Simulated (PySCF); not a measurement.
Gas-phase reaction: 2 N + C₃H₆ (propylene) = 2 HCN + CH₄

Computed with PySCF (xtb for GFN2) and rigid-rotor harmonic-oscillator thermochemistry at 1 bar. The comparison is the NASA 1993 polynomial table, which mixes measured and estimated data. † marks an energy on the PBE0/def2-TZVP geometry and frequencies; other levels use their own. CCSD(T) freezes the core. Open shells (unrestricted): N (multiplicity 4); the rest are closed-shell singlets. GFN2 has no spin-polarisation term. CCSD(T) isn't extrapolated to the basis-set limit; its ΔH°(298 K) is -688.1 kJ in def2-SVP and -730.3 kJ in def2-TZVPP. The harmonic model lacks anharmonicity and excited electronic states, which grow with temperature; levels with a mode under 35 cm⁻¹ are left out. Internal rotation in C₃H₆ (propylene) is treated as a harmonic vibration of one conformer, which makes the entropy rough.

ΔH° and ΔS° at 298 K: table -770 kJ, 17 J/K; CCSD(T)/def2-SVP† -688 kJ, 17 J/K; GFN2-xTB -1390 kJ, 15 J/K; M06-2X/def2-TZVP† -766 kJ, 17 J/K; PBE/def2-TZVP† -832 kJ, 17 J/K; ωB97M-V/def2-TZVP† -778 kJ, 17 J/K.

### Question
With the heat capacities included, give log10 K at 1200, 1400, 1800, 2000, 2500 K for each.

### Answer
```json
[
 {"T (K)": "1200", "table": "34.2", "CCSD(T)/def2-SVP†": "30.6", "GFN2-xTB": "61.0", "M06-2X/def2-TZVP†": "34.0", "PBE/def2-TZVP†": "36.8", "ωB97M-V/def2-TZVP†": "34.5"},
 {"T (K)": "1400", "table": "29.3", "CCSD(T)/def2-SVP†": "26.2", "GFN2-xTB": "52.2", "M06-2X/def2-TZVP†": "29.1", "PBE/def2-TZVP†": "31.6", "ωB97M-V/def2-TZVP†": "29.6"},
 {"T (K)": "1800", "table": "22.9", "CCSD(T)/def2-SVP†": "20.4", "GFN2-xTB": "40.5", "M06-2X/def2-TZVP†": "22.6", "PBE/def2-TZVP†": "24.5", "ωB97M-V/def2-TZVP†": "23.0"},
 {"T (K)": "2000", "table": "20.6", "CCSD(T)/def2-SVP†": "18.3", "GFN2-xTB": "36.4", "M06-2X/def2-TZVP†": "20.3", "PBE/def2-TZVP†": "22.0", "ωB97M-V/def2-TZVP†": "20.7"},
 {"T (K)": "2500", "table": "16.5", "CCSD(T)/def2-SVP†": "14.5", "GFN2-xTB": "29.0", "M06-2X/def2-TZVP†": "16.2", "PBE/def2-TZVP†": "17.5", "ωB97M-V/def2-TZVP†": "16.4"}
]
```
Ten kJ in ΔG° is worth 0.44 decades in K at 1200 K and 0.21 at 2500 K. Holding ΔH° and ΔS° at their 298 K values would give 17.0 (table), 15.3 (CCSD(T)/def2-SVP†), 29.8 (GFN2-xTB) at 2500 K.
